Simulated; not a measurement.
# Functionals side by side, with their cost (level): LuSI (P1, 3 atoms in the cell)

```
LuSI
1.0
    4.44312     0.00000     0.00000
   -2.22156     3.84786     0.00000
    0.00000     0.00000     5.10009
Lu S I
1 1 1
Direct
  0.99955   0.99725   0.00064
  0.33095   0.66514   0.99966
  0.66951   0.33761   0.49970
```

Program: an electronic-structure code, default PAW files; each row names its functional.

Base settings: basis.ecutwfc = 420 eV; kpoints.mp_grid.grid = 4 4 3; hamiltonian.xc = pbe0; hamiltonian.pseudopotentials = {kind: paw}, with the files named one by one; scf.occupations.method = fixed.

Differences are taken from PBE0, a reference of convenience: it is no measurement, and no ranking of the functionals follows. Where a row names another cutoff or potentials, its difference holds that change too.

Core times come from one kind of shared machine and are given to one figure; runs under 30 s give none.

The starting cell comes from a database of computed structures (which also holds hypothetical and non-ambient phases and stackings), without a prior relaxation at this level. Its atoms were displaced at random from the sites of space group no. 187. Spin-orbit coupling is off. The program's pressure includes its estimate of the finite-basis (Pulay) stress. Another mesh or the band path of this cell gives a smaller gap, so this value is not converged in the mesh.

```tsv
level	gap on the mesh less reference (eV)	pressure less reference (GPa)	core time / reference (rough)
PBEsol (hamiltonian.pseudopotentials: {kind: paw}, with the files named one by one → {kind: paw} (the program's default PAW files))	-1.643	-2.26	–
HSE06	-0.676	0.00	1.0
PBE0	0.000	0.00	1
```

PBEsol (hamiltonian.pseudopotentials: {kind: paw}, with the files named one by one → {kind: paw} (the program's default PAW files)) ran in under 30 s, against roughly 200 s for PBE0.

Keys are those of the program.
